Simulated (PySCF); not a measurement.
Gas-phase reaction: AlH(CH3)2 + H2 → AlH + 2 CH4

Computed with PySCF and rigid-rotor harmonic-oscillator thermochemistry at 1 bar. † marks an energy on the PBE0/def2-TZVP geometry and frequencies; other levels use their own. MP2 and CCSD(T) freeze the core. All species are closed-shell singlets. AlH(CH3)2: computed as isolated molecules; such fragments, hydroxides, amides, oligomers or adducts are transient or little studied in the gas. MP2 isn't extrapolated to the basis-set limit. CCSD(T) isn't extrapolated to the basis-set limit.

| level | ΔH°(298 K), kJ |
|---|---|
| BLYP/def2-TZVP† | ? |
| CCSD(T)/def2-SVP† | 70 |
| MP2/def2-SVP† | 94 |
| PBE/def2-SVP | ? |
| PBE/def2-TZVP† | ? |
| PBE0/def2-QZVP† | 100 |
| r2SCAN/def2-TZVP† | ? |
| ωB97M-V/def2-TZVP† | 98 |
| ωB97X-V/def2-TZVP† | 108 |

Problem. Some entries are withheld; supply them.

Solution. 
- BLYP/def2-TZVP†, ΔH°(298 K), kJ: 73
- PBE/def2-SVP, ΔH°(298 K), kJ: 96
- PBE/def2-TZVP†, ΔH°(298 K), kJ: 96
- r2SCAN/def2-TZVP†, ΔH°(298 K), kJ: 121
